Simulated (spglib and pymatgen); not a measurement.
# CaSb2 in P2₁/m

Space group P2₁/m (No. 11); a = 4.6967 Å, b = 4.2708 Å, c = 9.0010 Å, α = 90.00°, β = 103.03°, γ = 90.00°

```csv
atom,site,symmetry,x,y,z
Ca,2e,m,0.4093,0.2500,0.2878
Sb,2e,m,0.8004,0.2500,0.0195
Sb,2e,m,0.0500,0.2500,0.6170
```

### Question
Describe the stacking of atomic layers parallel to (100) and the surface mesh of an ideal cut.

### Answer
Surface mesh 4.271 Å × 9.001 Å, angle 90.0°, area 38.44 Å². The stacking repeats (up to a lateral shift) every 4.576 Å. Layers (atoms within 0.1 Å grouped), per mesh:

| layer | height (Å) | atoms | gap to next (Å) |
|---|---|---|---|
| 1 | 0.00 | Sb | 0.68 |
| 2 | 0.68 | Sb | 0.46 |
| 3 | 1.14 | Sb | 0.68 |
| 4 | 1.83 | Sb | 0.96 |
| 5 | 2.79 | Ca | 0.83 |
| 6 | 3.62 | Ca | 0.96 |

The structure is the DFT-relaxed one (GGA, GGA+U or r2SCAN) of Materials Project entry mp-7493. Worked out with spglib and pymatgen to 0.01 Å.
